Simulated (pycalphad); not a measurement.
Source of the numbers: pycalphad with the COST 507 light-alloy database (1999); pressure 1 atm. The data set is of 1999 and partly superseded. Phase fractions are per mole of atoms.

Problem. Give the equilibrium state of Al-0.27Ta (at.%) at 527 °C.

Solution. fcc, fraction 0.990, with 0.03 Ta at.%; AL3M_D022, fraction 0.010, with 25.0 Ta at.%.

Problem. Give the equilibrium state of Al-0.27Ta (at.%) at 877 °C.

Solution. 
```
T = 1150.00 K, P = 101325 Pa, N = 1 mol of atoms
G = -54361 J/mol, H = 35343 J/mol, S = 78.00 J/(mol K)  (SER reference)
chemical potentials (J/mol): Al -54068, Ta -162659
phase             fraction      x(Al)      x(Ta)
LIQUID              0.9930     0.9990   0.000954
AL3M_D022           0.0070     0.7500     0.2500
```

Database names, with the compositions (at.%) that they take in these runs: AL3M_D022: Al 75 Ta 25.
